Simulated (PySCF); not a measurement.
Gas-phase reaction: 2 BF₃.NH₃ + 3 BF → 2 BH₂ + N₂H₂ + 3 BF₃

Energies from PySCF (xtb for GFN2), thermal terms from the rigid-rotor harmonic-oscillator model, ideal gas at 1 bar. † marks an energy on the PBE0/def2-TZVP geometry and frequencies; other levels use their own. MP2 and CCSD(T) freeze the core. 6-31G* has spherical d functions here. Open shells (unrestricted): BH₂ (multiplicity 2); the rest are closed-shell singlets. GFN2 has no spin-polarisation term. B3LYP is the form with VWN-RPA correlation. Adducts (BF₃.NH₃) have no counterpoise correction, and HF, PBE, BLYP, B3LYP and PBE0 lack dispersion. BF₃.NH₃: computed as isolated molecules; such fragments, hydroxides, amides, oligomers or adducts are transient or little studied in the gas. MP2 isn't extrapolated to the basis-set limit. CCSD(T) isn't extrapolated to the basis-set limit.

| level | ΔH°(298 K), kJ |
|---|---|
| B3LYP/6-31G* | ___ |
| B3LYP/def2-TZVP† | 214 |
| BLYP/def2-TZVP† | ___ |
| CCSD(T)/def2-TZVPP† | ___ |
| GFN2-xTB | 42 |
| MP2/def2-TZVPP† | 259 |
| PBE0/def2-SVP† | 224 |
| PBE0/def2-TZVP | 225 |
| LDA/def2-TZVP† | ___ |

Q: Some entries are withheld; supply them.

A: 
- B3LYP/6-31G*, ΔH°(298 K), kJ: 168
- BLYP/def2-TZVP†, ΔH°(298 K), kJ: 202
- CCSD(T)/def2-TZVPP†, ΔH°(298 K), kJ: 294
- LDA/def2-TZVP†, ΔH°(298 K), kJ: 311
